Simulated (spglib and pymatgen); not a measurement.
Simulated powder pattern, Co Kα, λ = 1.79026 Å (kinematic, ideal powder, no thermal factors, no anomalous dispersion; the 14 strongest lines at most, above 1 %, up to 2θ = 90°):

```csv
2θ (°),I/Imax (%)
19.41,38
26.09,28
28.27,36
37.86,56
38.76,21
38.93,78
39.08,30
45.06,34
45.27,30
45.68,64
46.72,100
55.69,20
56.45,21
66.10,21
```

**Question.** Which structure gives this pattern?
(A) Ca2Ga7Ag, P-4m2 (No. 115), a = b = 4.2443 Å, c = 10.9782 Å, α = β = γ = 90.00°
(B) CaZnAg, C2/m (No. 12), a = 10.6388 Å, b = 4.6122 Å, c = 7.3313 Å, α = γ = 90.00°, β = 133.11°
(C) Ca(ZnSb)2, P-3m1 (No. 164), a = b = 4.4494 Å, c = 7.4642 Å, α = β = 90.00°, γ = 120.00°
(D) Ca(ZnGe)2, I4/mmm (No. 139), a = b = 4.2605 Å, c = 10.5926 Å, α = β = γ = 90.00°

**Answer.** B, CaZnAg, C2/m (No. 12), a = 10.6388 Å, b = 4.6122 Å, c = 7.3313 Å, α = γ = 90.00°, β = 133.11°

Other candidates: Ca2Ga7Ag, DFT-relaxed, Materials Project mp-1227351; Ca(ZnGe)2, DFT-relaxed, Materials Project mp-13911; Ca(ZnSb)2, DFT-relaxed, Materials Project mp-7429.

Structure: Materials Project mp-1227020, relaxed with DFT. By spglib and pymatgen, symprec 0.01 Å.
